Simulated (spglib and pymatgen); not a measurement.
Total pair distribution g(r) of the ideal crystal, all pairs weighted alike, broadened by a Gaussian of σ = 0.08 Å:

(r (Å), g(r)): (1.3, 0.00); (1.4, 0.02); (1.5, 0.47); (1.6, 1.98); (1.7, 2.61); (1.8, 1.96); (1.9, 0.58); (2.0, 0.04); (2.1, 0.00); (2.2, 0.00); (2.3, 0.00); (2.4, 0.00); (2.5, 0.14); (2.6, 1.04); (2.7, 2.50); (2.8, 2.79); (2.9, 1.55); (3.0, 0.48); (3.1, 0.45); (3.2, 0.52); (3.3, 0.60); (3.4, 0.98); (3.5, 1.03); (3.6, 1.13); (3.7, 1.54); (3.8, 1.46); (3.9, 1.06); (4.0, 1.00); (4.1, 0.93); (4.2, 0.74); (4.3, 0.91); (4.4, 1.20); (4.5, 1.16); (4.6, 1.03); (4.7, 1.05); (4.8, 0.88); (4.9, 0.79); (5.0, 1.02); (5.1, 1.18); (5.2, 1.12); (5.3, 0.96); (5.4, 0.90); (5.5, 0.77); (5.6, 0.64); (5.7, 0.69); (5.8, 0.85); (5.9, 1.02); (6.0, 1.09)

**Question.** Pick the candidate that matches the pair distribution.
(A) KPO3, Pnma (No. 62), a = 4.4453 Å, b = 5.8167 Å, c = 12.4259 Å, α = β = γ = 90.00°
(B) KAsO3, P-1 (No. 2), a = 7.5598 Å, b = 7.5634 Å, c = 10.3195 Å, α = 85.73°, β = 68.75°, γ = 73.14°
(C) GaAsO4, P3₁21 (No. 152), a = b = 4.9859 Å, c = 11.4627 Å, α = β = 90.00°, γ = 120.00°
(D) K4HfO4, P-1 (No. 2), a = 6.5308 Å, b = 6.5418 Å, c = 9.7367 Å, α = 72.10°, β = 80.04°, γ = 66.93°

**Answer.** B, KAsO3, P-1 (No. 2), a = 7.5598 Å, b = 7.5634 Å, c = 10.3195 Å, α = 85.73°, β = 68.75°, γ = 73.14°

Other candidates: GaAsO4, DFT-relaxed, Materials Project mp-3996; K4HfO4, DFT-relaxed, Materials Project mp-1211649; KPO3, DFT-relaxed, Materials Project mp-13981.

The structure is the DFT-relaxed one (GGA, GGA+U or r2SCAN) of Materials Project entry mp-1192552. By spglib and pymatgen, symprec 0.01 Å.
